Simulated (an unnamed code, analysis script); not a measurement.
```xyz
4
Lattice="12.000 0.000 0.000 0.000 12.000 0.000 0.000 0.000 6.050" Properties=species:S:1:pos:R:3 subject="Zigzag Re chain, bond 2.521 Å: which texture of moments is lowest" method="PBE, PAW set soft_2; spinors, patterns of moment directions started one by one (and 2 further levels or steps)" program="unnamed code and analysis script 1" settings_of_one_run="cutoff 420 eV, 1×1×15 k-mesh, Fermi-Dirac occupations, smearing width 0.2 eV, patterns started 7" cost="10 runs, 35 min in all on 4 threads of Arm Neoverse V2, shared host (the runs of this entry)" notes="In doubt: warnings of the run leave room for a lower electronic state (unnamed code, analysis script), so energies may not be the lowest and differences between runs may mislead. The program’s warnings: magnetic order settling ended and seeded moment not kept. Without spin–orbit coupling only the angles between moments count. Only the listed patterns were tried. The cell was taken as built, with atoms unrelaxed." lowest_state_found="coplanar with net moment" mean_cosine_between_nearest_magnetic_neighbours_there="-0.67" net_moment_of_the_lowest_state="2.79 μB a cell" mean_moment_in_the_lowest_state="1.03 μB"
Re    4.992    6.000    0.000
Re    4.992    6.000    3.025
Re    7.008    6.000    1.513
Re    7.008    6.000    4.538
```

[Logs and program files are shortened in this print: banners, set-up blocks, solver, clock and traceback lines can be left out without a mark of their own.]

[Logs are printed without paths, hosts, clocks, repeated set-up lines and the standing remarks that a program may print on its own settings, such as how far it seeks lower states.]

[Hosts, paths, dates, database ids (printed as entryN), source tags and the programs' standing remarks are cut or masked in the printed files.]
